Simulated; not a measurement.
Quick settings and what they miss: LaGaO3 (P1, 10 atoms in the cell)

Self-consistent single point.

```
CELL_PARAMETERS angstrom
      2.79741     1.61509     4.48679
     -2.79741     1.61509     4.48679
      0.00000    -3.23017     4.48679
ATOMIC_POSITIONS crystal
  La 0.24936 0.25067 0.24829
  La 0.75038 0.75068 0.74481
  Ga 0.00211 0.99952 0.00115
  Ga 0.50127 0.50186 0.49921
  O  0.74862 0.17989 0.32452
  O  0.24722 0.82018 0.68463
  O  0.31270 0.74770 0.18206
  O  0.68545 0.24925 0.81946
  O  0.18521 0.31344 0.74616
  O  0.81769 0.68681 0.24971
```

Computed with PBEsol, default PAW files made with PBE (plane waves).

Base settings: basis.ecutwfc = 420 eV; kpoints.mp_grid.grid = 5 5 5; hamiltonian.xc = pbesol; hamiltonian.pseudopotentials = {kind: paw} (the program's default PAW files); scf.occupations.method = fixed.

Tight run (finer mesh or higher cutoff; not a proven limit): basis.ecutwfc: 420 eV → 590 eV; kpoints.mp_grid.grid: 5 5 5 → 7 7 7; scf.convergence.dr2_threshold: default (1e-07 eV) → 1e-09 eV. It gave top of the valence band (on the code's own zero) 10.60 eV; gap on the k-point mesh 3.29 eV; pressure -6.68 GPa; largest force (vector length) 0.484 eV/Å.

Quick runs, as changes from the base:
- A: the base itself
- B: basis.ecutwfc: 420 eV → 250 eV; kpoints.mp_grid.grid: 5 5 5 → 1 1 1
- C: basis.ecutwfc: 420 eV → 250 eV; kpoints.mp_grid.grid: 5 5 5 → 6 6 6; scf.occupations.method: fixed → cold; scf.occupations.width: default → 0.272 eV; scf.convergence.dr2_threshold: default (1e-07 eV) → 0.001 eV
- D: basis.ecutwfc: 420 eV → 250 eV; kpoints.mp_grid.grid: 5 5 5 → 3 3 3
- E: basis.ecutwfc: 420 eV → 335 eV; kpoints.mp_grid.grid: 5 5 5 → 2 2 2; hamiltonian.xc: pbesol → lda; scf.occupations.method: fixed → gaussian; scf.occupations.width: default → 0.5 eV [LDA (PW92)]
- F: basis.ecutwfc: 420 eV → 295 eV; kpoints.mp_grid.grid: 5 5 5 → 4 4 4; scf.occupations.method: fixed → methfessel_paxton; kpoints.mp_grid.shift: default → 0.5 0.5 0.5; scf.occupations.width: default → 0.272 eV

Dashes: time of B, D, E, F, under 30 s; energy of E, another energy zero.

Gaps are read on each run's own mesh, which may miss the band edges.

† marks runs with another functional, U, potentials or spin treatment: their distance from the tight run is not a convergence error alone.

The count of work is k-points × plane waves × bands × iterations; it is no time. Core times come from one kind of shared machine and are given to one figure; runs under 30 s give none.

Pressures in the table are the program's without its Pulay estimate, at a fixed set of plane waves; the tight run's value above holds the estimate.

The starting cell comes from a database of computed structures (which also holds hypothetical and non-ambient phases and stackings), without a prior relaxation at this level. Its atoms were displaced at random from the sites of space group no. 167. In the base run, with a pressure of about -7 GPa the cell is away from its equilibrium volume at this level.

```
run  energy less tight (meV/atom)  pressure less tight (GPa)  largest miss in a force vector (eV/Å)  gap on the mesh less tight (eV)  count of work / tight  core time / tight (rough)
---  ----------------------------  -------------------------  -------------------------------------  -------------------------------  ---------------------  -------------------------
A                             4.3                      -0.66                                  0.001                           -0.005                   0.17                        0.1
B                          2495.4                     -78.05                                  3.083                           -0.342                 0.0016                          –
C                          1357.7                     -87.78                                  0.278                           -0.169                  0.099                        0.1
D                          1348.7                     -87.25                                  0.269                           -0.139                  0.020                          –
E†                              –                     -15.28                                  0.105                           -0.097                  0.016                          –
F                           355.8                     -28.83                                  0.054                            0.315                  0.059                          –
```

Among the runs at the tight run's level, the energy misses run from 4.3 to 2495.4 meV/atom.

Keys are those of the program.
